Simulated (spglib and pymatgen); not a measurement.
```cif
data_Hf4S20Sm8
_chemical_formula_sum 'Sm8 Hf4 S20'
_space_group_name_H-M_alt 'Pnma'
_space_group_IT_number 62
_space_group_name_Hall '-P 2ac 2n'
_cell_length_a 11.56126
_cell_length_b 7.88624
_cell_length_c 7.32812
_cell_angle_alpha 90.000
_cell_angle_beta 90.000
_cell_angle_gamma 90.000
loop_
_atom_site_label
_atom_site_type_symbol
_atom_site_symmetry_multiplicity
_atom_site_Wyckoff_symbol
_atom_site_fract_x
_atom_site_fract_y
_atom_site_fract_z
_atom_site_occupancy
Sm1 Sm 8 d 0.17693 0.00160 0.96874 1
Hf1 Hf 4 c 0.00659 0.75000 0.42615 1
S1 S 8 d 0.08696 0.03531 0.33619 1
S2 S 4 c 0.31712 0.25000 0.15831 1
S3 S 4 c 0.00458 0.75000 0.05619 1
S4 S 4 c 0.20584 0.25000 0.68067 1
```

### Question
Decompose the zone-centre vibrations into irreducible representations and say which are IR or Raman active.

### Answer
Point group mmm, 32 atoms in the primitive cell, 96 modes. Γ = 14Ag + 10B1g + 14B2g + 10B3g + 10Au + 14B1u + 10B2u + 14B3u. Acoustic: B1u + B2u + B3u. IR active: 13B1u + 9B2u + 13B3u. Raman active: 14Ag + 10B1g + 14B2g + 10B3g. Silent: 10Au. (Labels as in phonopy's character tables, standard setting.)

### Question
Which tensor components does the point group allow?

### Answer
* **Point group**: mmm
* **Centre of inversion**: yes
* **Chiral (Sohncke) group**: no
* **Spontaneous polarisation**: forbidden
* **Dielectric tensor**: 3 independent; non-zero ε11, ε22, ε33
* **Piezoelectric tensor**: all zero
* **Elastic tensor**: 9 independent; non-zero C11, C12, C13, C22, C23, C33, C44, C55, C66

(Cartesian frame: a along x, b in the xy plane; Voigt indices.)

The structure is the DFT-relaxed one (GGA, GGA+U or r2SCAN) of Materials Project entry mp-1202520. (spglib and pymatgen; tolerance 0.01 Å.)
